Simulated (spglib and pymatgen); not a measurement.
```cif
data_As8F28K4
_chemical_formula_sum 'K4 As8 F28'
_space_group_name_H-M_alt 'P21/c'
_space_group_IT_number 14
_space_group_name_Hall '-P 2ybc'
_cell_length_a 10.71303
_cell_length_b 7.26755
_cell_length_c 8.61391
_cell_angle_alpha 90.000
_cell_angle_beta 110.592
_cell_angle_gamma 90.000
loop_
_space_group_symop_operation_xyz
  'x, y, z'
  '-x, -y, -z'
  '-x, y+1/2, -z+1/2'
  'x, -y+1/2, z+1/2'
loop_
_atom_site_label
_atom_site_type_symbol
_atom_site_symmetry_multiplicity
_atom_site_Wyckoff_symbol
_atom_site_fract_x
_atom_site_fract_y
_atom_site_fract_z
_atom_site_occupancy
K1 K 4 e 0.07880 0.84510 0.22430 1
As1 As 4 e 0.23020 0.31540 0.16650 1
As2 As 4 e 0.59450 0.32750 0.37550 1
F1 F 4 e 0.37100 0.49920 0.19940 1
F2 F 4 e 0.18120 0.12970 0.45300 1
F3 F 4 e 0.13590 0.49480 0.21110 1
F4 F 4 e 0.38500 0.06030 0.05620 1
F5 F 4 e 0.62680 0.37920 0.19390 1
F6 F 4 e 0.23330 0.79150 0.01750 1
F7 F 4 e 0.06530 0.18040 0.10080 1
```

**Question.** Decompose the zone-centre vibrations into irreducible representations and say which are IR or Raman active.

**Answer.** Point group 2/m, 40 atoms in the primitive cell, 120 modes. Γ = 30Ag + 30Bg + 30Au + 30Bu. Acoustic: Au + 2Bu. IR active: 29Au + 28Bu. Raman active: 30Ag + 30Bg. Silent: none. (Labels as in phonopy's character tables, standard setting.)

**Question.** Which tensor components does the point group allow?

**Answer.** 
- Point group = 2/m
- Centre of inversion = yes
- Chiral (Sohncke) group = no
- Spontaneous polarisation = forbidden
- Dielectric tensor = 4 independent; non-zero ε11, ε22, ε33, ε13
- Piezoelectric tensor = all zero
- Elastic tensor = 13 independent; non-zero C11, C12, C13, C15, C22, C23, C25, C33, C35, C44, C46, C55, C66

(Cartesian frame: b along y, a along x; Voigt indices.)

Coordinates from mp-28085 of the Materials Project (computed, not measured). By spglib and pymatgen, symprec 0.01 Å.
